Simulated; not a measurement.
Breaking a bond: CH₄O, SMILES CO, singlet. The C1–H6 bond (C1 also carries H, H, O; H6 carries nothing else) is stretched with both fragments frozen at the PBE0/def2-TZVP optimised geometry.

Levels of theory: RKS-PBE = restricted PBE/cc-pVDZ; UKS-PBE = unrestricted PBE/cc-pVDZ; NEVPT2 = SC NEVPT2 on CASSCF(2,2)/cc-pVDZ, frozen core; UCCSD(T) = unnamed code with CCSD(T) on UHF/cc-pVDZ, frozen core; MRCISD+Q = unnamed code with FIC MRCISD+Q on CASSCF(2,2)/cc-pVDZ, frozen core.

Cost and agreement with MRCISD+Q over the 22 points of the scan, with MRCISD+Q as yardstick. Costs are rough ratios of core time on shared cores, each with its mean field (Kohn-Sham runs search longer for lower solutions than correlated ones do); the miss is the largest difference from MRCISD+Q of the curve after the mean shift, in mEh.

Question: Which of them comes closest to MRCISD+Q within 3 times the cost of the cheapest?

Answer: NEVPT2, 2.1 mEh off at most.

```tsv
level	relative cost	largest difference
RKS-PBE	1	42.7
UKS-PBE	2	3.8
NEVPT2	2	2.1
UCCSD(T)	5	4.7
```

Costs within a factor of two of each other count as equal.

The restricted form behind RKS-PBE keeps the bonding electrons paired and can't separate into open-shell fragments. The unrestricted determinant behind UKS-PBE is spin-contaminated at 2.20 to 3.80 Å (<S²> up to 1.0, against 0.00 for a pure singlet). The unrestricted determinant behind UCCSD(T) is spin-contaminated at 1.80 to 3.80 Å (<S²> up to 1.0, against 0.00 for a pure singlet).
